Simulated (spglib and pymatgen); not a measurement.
Simulated powder pattern, Fe Kα, λ = 1.93735 Å (kinematic, ideal powder, no thermal factors, no anomalous dispersion; the 14 strongest lines at most, above 1 %, up to 2θ = 90°):

```
2θ (°)  I/Imax (%)
------  ----------
14.48           10
34.41          100
38.31           68
38.36           33
43.29           21
44.99           17
53.66           14
60.57           20
64.21           17
64.30           17
64.44           10
71.27           13
71.78           13
72.55           11
```

### Question
Pick the candidate that matches the pattern.
A. TmBiO3, R3c, hexagonal axes (No. 161), a = b = 5.9671 Å, c = 15.1208 Å, α = β = 90.00°, γ = 120.00°
B. Tm2Te4O11, C2/c (No. 15), a = 12.2582 Å, b = 5.0638 Å, c = 15.9796 Å, α = γ = 90.00°, β = 105.80°
C. LiTmO2, I4₁/amd, origin choice 1 (No. 141), a = b = 4.3600 Å, c = 10.0618 Å, α = β = γ = 90.00°
D. TmBO3, Ama2 (No. 40), a = 8.4707 Å, b = 6.5294 Å, c = 4.2075 Å, α = β = γ = 90.00°

### Answer
B, Tm2Te4O11, C2/c (No. 15), a = 12.2582 Å, b = 5.0638 Å, c = 15.9796 Å, α = γ = 90.00°, β = 105.80°

Other candidates: LiTmO2, DFT-relaxed, Materials Project mp-754237; TmBiO3, DFT-relaxed, Materials Project mp-754323; TmBO3, DFT-relaxed, Materials Project mp-760484.

Coordinates from mp-557354 of the Materials Project (computed, not measured). Analysis: spglib and pymatgen, 0.01 Å.
